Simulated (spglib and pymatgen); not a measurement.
Cr2HgS4 structure problem

A powder of Cr$_{2}$HgS$_{4}$ is cubic.

Simulated powder pattern, Cu Kα, λ = 1.54184 Å (kinematic, ideal powder, no thermal factors, no anomalous dispersion; the 18 strongest lines at most, above 1 %, up to 2θ = 90°):

```json
[
 {"2θ (°)": "14.90", "I/Imax (%)": "16"},
 {"2θ (°)": "24.44", "I/Imax (%)": "88"},
 {"2θ (°)": "28.75", "I/Imax (%)": "100"},
 {"2θ (°)": "38.08", "I/Imax (%)": "19"},
 {"2θ (°)": "43.02", "I/Imax (%)": "37"},
 {"2θ (°)": "45.77", "I/Imax (%)": "49"},
 {"2θ (°)": "50.10", "I/Imax (%)": "51"},
 {"2θ (°)": "52.56", "I/Imax (%)": "6.1"},
 {"2θ (°)": "56.50", "I/Imax (%)": "15"},
 {"2θ (°)": "58.78", "I/Imax (%)": "14"},
 {"2θ (°)": "64.62", "I/Imax (%)": "4.9"},
 {"2θ (°)": "68.12", "I/Imax (%)": "23"},
 {"2θ (°)": "70.18", "I/Imax (%)": "21"},
 {"2θ (°)": "73.56", "I/Imax (%)": "7.2"},
 {"2θ (°)": "75.56", "I/Imax (%)": "4.8"},
 {"2θ (°)": "78.85", "I/Imax (%)": "12"},
 {"2θ (°)": "80.81", "I/Imax (%)": "14"},
 {"2θ (°)": "85.98", "I/Imax (%)": "4.0"}
]
```

Index the lines and give the lattice centring and cell parameters.

With 1/d² = (h² + k² + l²)/a², the values of sin²θ stand in the ratios 3 : 8 : 11 : 19 : 24 : 27 : 32 : 35 : 40 : 43 : 51 : 56 : 59 : 64 : 67 : 72 : 75 : 83. Centring F, a = 10.300 Å, b = 10.300 Å, c = 10.300 Å, α = 90.00°, β = 90.00°, γ = 90.00°. Lines: 14.90° (111), 24.44° (220), 28.75° (311), 38.08° (331), 43.02° (422), 45.77° (511)+(333), 50.10° (440), 52.56° (531), 56.50° (620), 58.78° (533), 64.62° (711)+(551), 68.12° (642), 70.18° (553)+(731), 73.56° (800), 75.56° (733), 78.85° (822)+(660), 80.81° (751)+(555), 85.98° (753)+(911). The structure behind the pattern has space group Fd-3m, origin choice 1 (No. 227); the lines alone need not fix it.

Coordinates from mp-15973 of the Materials Project (computed, not measured). By spglib and pymatgen, symprec 0.01 Å.
